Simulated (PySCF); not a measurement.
Gas-phase reaction: 3 C3H4 (propyne) + 6 HCl = 2 C3H6 (cyclic) + 3 CH2Cl2

Computed with PySCF (xtb for GFN2) and rigid-rotor harmonic-oscillator thermochemistry at 1 bar. The comparison is the NASA 1993 polynomial table, which mixes measured and estimated data. † marks an energy on the PBE0/def2-TZVP geometry and frequencies; other levels use their own. CCSD(T) freezes the core. 6-31G* has spherical d functions here. All species are closed-shell singlets. B3LYP is the form with VWN-RPA correlation. CCSD(T) isn't extrapolated to the basis-set limit.

Levels: a) CCSD(T)/def2-SVP†; b) LDA/def2-TZVP†; c) PBE/def2-TZVP†; d) B3LYP/6-31G*; e) GFN2-xTB.

### Question
Order the levels by the distance of their ΔH°(298 K) from the table for this reaction, closest first.

### Answer
a (+28 kJ), c (-79 kJ), d (-123 kJ), e (-178 kJ), b (-224 kJ)

The table gives -179 kJ. The order holds for this reaction alone, and for the 1993 entries, some of which have been revised since.
